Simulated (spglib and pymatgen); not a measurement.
Space group Pmm2 (No. 25); a = 3.866 Å, b = 4.301 Å, c = 10.620 Å, α = β = γ = 90.00°

| atom | site | symmetry | x | y | z |
|---|---|---|---|---|---|
| Tb | 1a | mm2 | 0.0000 | 0.0000 | 0.1382 |
| Tb | 1b | mm2 | 0.0000 | 0.5000 | 0.6411 |
| Tb | 1d | mm2 | 0.5000 | 0.5000 | 0.3594 |
| Tb | 1c | mm2 | 0.5000 | 0.0000 | 0.8602 |
| Si | 1b | mm2 | 0.0000 | 0.5000 | 0.9249 |
| Si | 1d | mm2 | 0.5000 | 0.5000 | 0.0756 |
| Si | 1c | mm2 | 0.5000 | 0.0000 | 0.5798 |
| Ge | 1a | mm2 | 0.0000 | 0.0000 | 0.4208 |

### Question
Do the factor-group analysis of the Γ-point phonons.

### Answer
Point group mm2, 8 atoms in the primitive cell, 24 modes. Γ = 8A1 + 8B1 + 8B2. Acoustic: A1 + B1 + B2. IR active: 7A1 + 7B1 + 7B2. Raman active: 7A1 + 7B1 + 7B2. Silent: none. (Labels as in phonopy's character tables, standard setting.)

Coordinates from mp-1217620 of the Materials Project (computed, not measured). Worked out with spglib and pymatgen to 0.01 Å.
